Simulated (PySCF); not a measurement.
Gas-phase reaction: CH2FCF3 + C3H8 = 4 F + 5 CH2

Energies from PySCF (xtb for GFN2), thermal terms from the rigid-rotor harmonic-oscillator model, ideal gas at 1 bar. † marks an energy on the PBE0/def2-TZVP geometry and frequencies; other levels use their own. CCSD(T) freezes the core. Open shells (unrestricted): F (multiplicity 2, electronic degeneracy 6), CH2 (multiplicity 3); the rest are closed-shell singlets. GFN2 has no spin-polarisation term. Spin-orbit splitting is ignored; it lowers the true energy and changes the entropy of F. CCSD(T) isn't extrapolated to the basis-set limit; its ΔH°(298 K) is 3125.6 kJ in def2-SVP and 3198.4 kJ in def2-TZVPP. The harmonic model lacks anharmonicity and excited electronic states, which grow with temperature; levels with a mode under 35 cm⁻¹ are left out. Internal rotation in CH2FCF3, C3H8 is treated as a harmonic vibration of one conformer, which makes the entropy rough.

```
level                ΔE electronic, kJ  ΔH°(298 K), kJ  ΔS°(298 K), J/K  ΔG°(1600 K), kJ
-------------------  -----------------  --------------  ---------------  ---------------
CCSD(T)/def2-SVP†                 3246            3126             1034             1423
CCSD(T)/def2-TZVPP†               3319            3198             1034             1495
GFN2-xTB                          4097            3979             1024             2294
HF/def2-TZVP†                     2208            2087             1034              384
PBE/def2-SVP                      3592            3477             1033             1780
PBE0/def2-QZVP†                   3357            3237             1034             1534
PBE0/def2-SVP†                    3432            3312             1034             1609
r2SCAN/def2-TZVP†                 3302            3182             1034             1479
LDA/def2-TZVP†                    4126            4005             1034             2302
ωB97M-V/def2-TZVP†                3432            3311             1034             1608
ωB97X-V/def2-TZVP†                3471            3351             1034             1648
```
ΔH° is lowest at HF/def2-TZVP† and highest at LDA/def2-TZVP†. No reference value is set beside these.
